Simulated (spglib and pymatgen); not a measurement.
## CsCeS2 in R-3m

Space group R-3m, hexagonal axes (No. 166); a = b = 4.2913 Å, c = 24.1711 Å, α = β = 90.00°, γ = 120.00°

```json
[
 {"atom": "Cs", "site": "3a", "symmetry": "-3m", "x": "0.0000", "y": "0.0000", "z": "0.0000"},
 {"atom": "Ce", "site": "3b", "symmetry": "-3m", "x": "0.0000", "y": "0.0000", "z": "0.5000"},
 {"atom": "S", "site": "6c", "symmetry": "3m", "x": "0.0000", "y": "0.0000", "z": "0.2286"}
]
```

**Question.** List all atoms of the conventional cell.

**Answer.** 12 atoms, in fractional coordinates:

```csv
atom,x,y,z
Cs,0.0000,0.0000,0.0000
Cs,0.3333,0.6667,0.6667
Cs,0.6667,0.3333,0.3333
Ce,0.0000,0.0000,0.5000
Ce,0.3333,0.6667,0.1667
Ce,0.6667,0.3333,0.8333
S,0.0000,0.0000,0.2286
S,0.0000,0.0000,0.7714
S,0.3333,0.6667,0.4381
S,0.3333,0.6667,0.8953
S,0.6667,0.3333,0.1047
S,0.6667,0.3333,0.5619
```

Coordinates from mp-7015 of the Materials Project (computed, not measured). Worked out with spglib and pymatgen to 0.01 Å.
